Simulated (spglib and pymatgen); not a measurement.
LuHO₂ in P2₁

Space group P2₁ (No. 4); a = 4.201 Å, b = 3.506 Å, c = 5.769 Å, α = 90.00°, β = 109.32°, γ = 90.00°

| atom | site | symmetry | x | y | z |
|---|---|---|---|---|---|
| Lu | 2a | 1 | 0.3326 | 0.2275 | 0.1881 |
| H | 2a | 1 | 0.0165 | 0.6851 | 0.4220 |
| O | 2a | 1 | 0.7674 | 0.2294 | 0.0533 |
| O | 2a | 1 | 0.2497 | 0.7328 | 0.4392 |

Task: Expand the sites to the full conventional cell.

Result: 8 atoms, in fractional coordinates:

```csv
atom,x,y,z
Lu,0.3326,0.2275,0.1881
Lu,0.6674,0.7275,0.8119
H,0.0165,0.6851,0.4220
H,0.9835,0.1851,0.5780
O,0.2326,0.7294,0.9467
O,0.7674,0.2294,0.0533
O,0.2497,0.7328,0.4392
O,0.7503,0.2328,0.5608
```

The structure is the DFT-relaxed one (GGA, GGA+U or r2SCAN) of Materials Project entry mp-625367. By spglib and pymatgen, symprec 0.01 Å.
